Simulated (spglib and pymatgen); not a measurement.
Space group I4₁/acd, origin choice 1 (No. 142); a = 5.165 Å, b = 5.165 Å, c = 24.197 Å, α = 90.00°, β = 90.00°, γ = 90.00°

```csv
atom,site,symmetry,x,y,z
Ca,16d,2..,0.0000,0.0000,0.1758
Mn,8a,-4..,0.0000,0.0000,0.0000
O,16d,2..,0.0000,0.0000,0.0804
O,16f,..2,0.2072,0.2072,0.2500
```

Task: Which reflections appear in the electron diffraction pattern down [1 -1 0]?

Result: one of each Friedel pair, out to 0.74 1/Å (kinematic intensities, thin crystal, no double diffraction; above 0.5 % of the strongest):

```csv
hkl,g (1/Å),d (Å),I (%)
004,0.165,6.049,12
008,0.331,3.025,1.6
116,0.369,2.707,41
1 1 -6,0.369,2.707,41
1 1 10,0.496,2.017,10
1 1 -10,0.496,2.017,10
0 0 12,0.496,2.016,100
220,0.548,1.826,92
224,0.572,1.748,2.4
2 2 -4,0.572,1.748,2.4
228,0.640,1.563,0.6
2 2 -8,0.640,1.563,0.6
0 0 16,0.661,1.512,19
2 2 12,0.739,1.354,39
2 2 -12,0.739,1.354,39
```

Structure: Materials Project mp-19050, relaxed with DFT. By spglib and pymatgen, symprec 0.01 Å.
